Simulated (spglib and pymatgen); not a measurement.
# SrH4N2 in P2₁/c

Space group P2₁/c (No. 14); a = 6.7222 Å, b = 7.7476 Å, c = 6.6486 Å, α = γ = 90.00°, β = 109.82°

| atom | site | symmetry | x | y | z |
|---|---|---|---|---|---|
| Sr | 4e | 1 | 0.2500 | 0.1228 | 0.0013 |
| H | 4e | 1 | 0.4358 | 0.4658 | 0.1204 |
| H | 4e | 1 | 0.6074 | 0.3217 | 0.2414 |
| H | 4e | 1 | 0.1260 | 0.7265 | 0.3281 |
| H | 4e | 1 | 0.0252 | 0.5883 | 0.1414 |
| N | 4e | 1 | 0.4765 | 0.3848 | 0.2499 |
| N | 4e | 1 | 0.0034 | 0.6403 | 0.2742 |

Question: How many optical modes are there at Γ, of which symmetry, and which show in IR and Raman spectra?

Answer: Point group 2/m, 28 atoms in the primitive cell, 84 modes. Γ = 21Ag + 21Bg + 21Au + 21Bu. Acoustic: Au + 2Bu. IR active: 20Au + 19Bu. Raman active: 21Ag + 21Bg. Silent: none. (Labels as in phonopy's character tables, standard setting.)

Structure: Materials Project mp-643905, relaxed with DFT. By spglib and pymatgen, symprec 0.01 Å.
